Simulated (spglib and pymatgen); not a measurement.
Tm₃Ni₇B₂: hexagonal, a = 5.0283 Å, b = 5.0283 Å, c = 14.2346 Å, α = 90.00°, β = 90.00°, γ = 120.00°.

Problem. Give the spacings of the planes (132) and (-1 3 -2) and the angle between them.

Solution. d(132) = 1.191 Å, d(-1 3 -2) = 1.604 Å, angle between normals 39.8°; both lie in the zone [-2 0 1].

Problem. Give the spacings of the planes (-1 0 3) and (1 -1 0) and the angle between them.

Solution. d(-1 0 3) = 3.208 Å, d(1 -1 0) = 4.355 Å, angle between normals 111.6°; both lie in the zone [331].

Problem. Compute d for (2 1 -1) and (3 -1 2) and their interplanar angle.

Solution. d(2 1 -1) = 1.635 Å, d(3 -1 2) = 1.604 Å, angle between normals 42.7°; both lie in the zone [1 -7 -5].

Coordinates from mp-1005955 of the Materials Project (computed, not measured). Worked out with spglib and pymatgen to 0.01 Å.
